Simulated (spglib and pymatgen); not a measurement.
Space group C2/c (No. 15); a = 13.578 Å, b = 6.281 Å, c = 6.141 Å, α = γ = 90.00°, β = 104.75°

| atom | site | symmetry | x | y | z |
|---|---|---|---|---|---|
| La | 8f | 1 | 0.1003 | 0.2150 | 0.5755 |
| C | 8f | 1 | 0.1526 | 0.2738 | 0.1115 |
| N | 8f | 1 | 0.4078 | 0.1172 | 0.0310 |
| N | 8f | 1 | 0.2085 | 0.1587 | 0.2536 |
| O | 4e | 2 | 0.0000 | 0.0261 | 0.2500 |

Question: Do the factor-group analysis of the Γ-point phonons.

Answer: Point group 2/m, 18 atoms in the primitive cell, 54 modes. Γ = 13Ag + 14Bg + 13Au + 14Bu. Acoustic: Au + 2Bu. IR active: 12Au + 12Bu. Raman active: 13Ag + 14Bg. Silent: none. (Labels as in phonopy's character tables, standard setting.)

The structure is the DFT-relaxed one (GGA, GGA+U or r2SCAN) of Materials Project entry mp-560490. By spglib and pymatgen, symprec 0.01 Å.
